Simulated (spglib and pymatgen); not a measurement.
Space group P6₃/mcm (No. 193); a = 8.0772 Å, b = 8.0772 Å, c = 5.6199 Å, α = 90.00°, β = 90.00°, γ = 120.00°

| atom | site | symmetry | x | y | z |
|---|---|---|---|---|---|
| Zr | 6g | m2m | 0.2541 | 0.2541 | 0.7500 |
| Zr | 4d | 3.2 | 0.3333 | 0.6667 | 0.0000 |
| Ge | 6g | m2m | 0.3881 | 0.3881 | 0.2500 |

All Zr atoms are moved by 0.15 Å along [100], the rest is kept.

**Question.** Give the symmetry of the changed crystal and its independent sites.

**Answer.** Orthorhombic, point group mm2 (order 4, from 24), Pearson symbol oS32. (No energy is implied.) Sites in one of the equivalent settings:

Space group Amm2 (No. 38); a = 5.6199 Å, b = 13.9902 Å, c = 8.0772 Å, α = β = γ = 90.00°

```tsv
atom	site	symmetry	x	y	z
Zr	4d	m..	0.0000	0.1271	0.1456
Zr	4e	m..	0.5000	0.3729	0.3915
Zr	2b	mm2	0.5000	0.5000	0.7727
Zr	2a	mm2	0.0000	0.0000	0.7645
Zr	8f	1	0.2500	0.3333	0.0186
Ge	2a	mm2	0.0000	0.0000	0.3881
Ge	2b	mm2	0.5000	0.5000	0.1119
Ge	4e	m..	0.5000	0.1940	0.1940
Ge	4d	m..	0.0000	0.3060	0.3060
```

Coordinates from mp-17706 of the Materials Project (computed, not measured). Worked out with spglib and pymatgen to 0.01 Å.
